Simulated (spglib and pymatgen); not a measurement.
Space group Imm2 (No. 44); a = 3.8727 Å, b = 11.4902 Å, c = 5.3801 Å, α = 90.00°, β = 90.00°, γ = 90.00°

```
atom  site  symmetry       x       y       z
----  ----  --------  ------  ------  ------
Cu      4d       m..  0.0000  0.1709  0.0092
Sn      2b       mm2  0.5000  0.0000  0.4803
S       4d       m..  0.5000  0.1762  0.2367
S       2a       mm2  0.0000  0.0000  0.7779
```

Problem. How many optical modes are there at Γ, of which symmetry, and which show in IR and Raman spectra?

Solution. Point group mm2, 6 atoms in the primitive cell, 18 modes. Γ = 6A1 + 2A2 + 4B1 + 6B2. Acoustic: A1 + B1 + B2. IR active: 5A1 + 3B1 + 5B2. Raman active: 5A1 + 2A2 + 3B1 + 5B2. Silent: none. (Labels as in phonopy's character tables, standard setting.)

The structure is the DFT-relaxed one (GGA, GGA+U or r2SCAN) of Materials Project entry mp-1225832. Analysis: spglib and pymatgen, 0.01 Å.
